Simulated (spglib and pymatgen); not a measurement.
**Pr5Tl3 structure problem**

Space group I4/mcm (No. 140); a = 12.6818 Å, b = 12.6818 Å, c = 6.3623 Å, α = 90.00°, β = 90.00°, γ = 90.00°

```json
[
 {"atom": "Pr", "site": "16k", "symmetry": "m..", "x": "0.2171", "y": "0.0860", "z": "0.0000"},
 {"atom": "Pr", "site": "4b", "symmetry": "-42m", "x": "0.0000", "y": "0.5000", "z": "0.2500"},
 {"atom": "Tl", "site": "8h", "symmetry": "m.2m", "x": "0.1600", "y": "0.3400", "z": "0.0000"},
 {"atom": "Tl", "site": "4a", "symmetry": "422", "x": "0.0000", "y": "0.0000", "z": "0.2500"}
]
```

Problem. Which reflections appear in the electron diffraction pattern down [210]?

Solution. one of each Friedel pair, out to 0.63 1/Å (kinematic intensities, thin crystal, no double diffraction; above 0.5 % of the strongest):

```
hkl      g (1/Å)  d (Å)  I (%)
-------  -------  -----  -----
002        0.314  3.181     77
2 -4 0     0.353  2.836     73
3 -6 1     0.552  1.812    5.0
3 -6 -1    0.552  1.812    5.0
004        0.629  1.591    100
```

The structure is the DFT-relaxed one (GGA, GGA+U or r2SCAN) of Materials Project entry mp-570469. (spglib and pymatgen; tolerance 0.01 Å.)
